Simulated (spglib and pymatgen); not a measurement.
Space group C2/m (No. 12); a = 11.040 Å, b = 17.773 Å, c = 10.339 Å, α = 90.00°, β = 116.14°, γ = 90.00°

| atom | site | symmetry | x | y | z |
|---|---|---|---|---|---|
| Rb | 8j | 1 | 0.1057 | 0.1594 | 0.3242 |
| Nb | 4i | m | 0.3897 | 0.0000 | 0.1230 |
| Nb | 8j | 1 | 0.1282 | 0.4164 | 0.1352 |
| Br | 4g | 2 | 0.0000 | 0.2945 | 0.0000 |
| Br | 8j | 1 | 0.3032 | 0.3027 | 0.3196 |
| Br | 8j | 1 | 0.2916 | 0.3965 | 0.0146 |
| Br | 4i | m | 0.2419 | 0.0000 | 0.2855 |
| Br | 4i | m | 0.1836 | 0.0000 | 0.6690 |
| Br | 8j | 1 | 0.0225 | 0.3974 | 0.3147 |

Primitive lattice vectors (Å):
```
 5.5198  -8.8867   0.0000
 5.5198   8.8867   0.0000
-4.5550   0.0000   9.2812
```

Q: Compute the reciprocal basis b1, b2, b3 (a_i·b_j = 2π δ_ij).

A: rows in 1/Å:
```
 0.5691  -0.3535   0.2793
 0.5691   0.3535   0.2793
 0.0000   0.0000   0.6770
```

Zone volume 0.2724 Å⁻³.

Q: How many irreducible k-points remain of a Γ-centred 4×4×4 mesh, with time reversal?

A: 24 of 64.

Structure: Materials Project mp-1209652, relaxed with DFT. By spglib and pymatgen, symprec 0.01 Å.
